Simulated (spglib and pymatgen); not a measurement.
# AsPdSe in P2₁3

Space group P2₁3 (No. 198); a = 6.1415 Å, b = 6.1415 Å, c = 6.1415 Å, α = 90.00°, β = 90.00°, γ = 90.00°

| atom | site | symmetry | x | y | z |
|---|---|---|---|---|---|
| As | 4a | .3. | 0.6155 | 0.6155 | 0.6155 |
| Pd | 4a | .3. | 0.0073 | 0.0073 | 0.0073 |
| Se | 4a | .3. | 0.3871 | 0.3871 | 0.3871 |

Task: Expand the sites to the full conventional cell.

Result: 12 atoms, in fractional coordinates:

```
atom       x       y       z
----  ------  ------  ------
As    0.1155  0.8845  0.3845
As    0.3845  0.1155  0.8845
As    0.6155  0.6155  0.6155
As    0.8845  0.3845  0.1155
Pd    0.0073  0.0073  0.0073
Pd    0.4927  0.9927  0.5073
Pd    0.5073  0.4927  0.9927
Pd    0.9927  0.5073  0.4927
Se    0.1129  0.6129  0.8871
Se    0.3871  0.3871  0.3871
Se    0.6129  0.8871  0.1129
Se    0.8871  0.1129  0.6129
```

Structure: Materials Project mp-10849, relaxed with DFT. Analysis: spglib and pymatgen, 0.01 Å.
